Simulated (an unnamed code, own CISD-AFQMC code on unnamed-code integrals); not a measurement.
H2SSi, SMILES `[SiH]S` (lower singlet; H–Si–S–H torsion 180°) (charge 0, multiplicity 1). This singlet lies 1.55 eV below the relaxed triplet at the level composite: frozen-core CCSD(T) with HF/cc-pVQZ and the correlation energy extrapolated as X^-3 from cc-pVTZ and cc-pVQZ, plus phaseless AFQMC minus CCSD(T) in cc-pVTZ // PBE0-D3(BJ)/def2-TZVP (unnamed code).

Z-matrix (Å, degrees):
```
S
H 1 1.3460
Si 1 2.1154 2 97.37
H 3 1.5249 1 89.30 2 180.00
```
Charge 0, spin multiplicity 1.

Frozen-core correlation energies in cc-pVTZ at a geometry from PBE0-D3(BJ)/def2-TZVP, on an HF energy of -687.64047 Ha (<S^2> = 0.00, restricted and unstable towards unrestricted orbitals). Wave-function levels are from the unnamed code, the walk from an own CISD-AFQMC code on the unnamed code integrals (time step 0.005/Ha, trial state from CCSD amplitudes, largest double 0.08).

```tsv
level	correlation energy (mHa)
MP2	-282.5
CCSD	-318.3
CCSD(T)	-333.0
```

Question: What correlation energy does phaseless AFQMC give, and where does it lie among these levels?

Answer: -334.7 ± 0.3 mHa (one standard error). AFQMC minus each level: MP2 -52.2 mHa, CCSD -16.4 mHa, CCSD(T) -1.7 mHa.
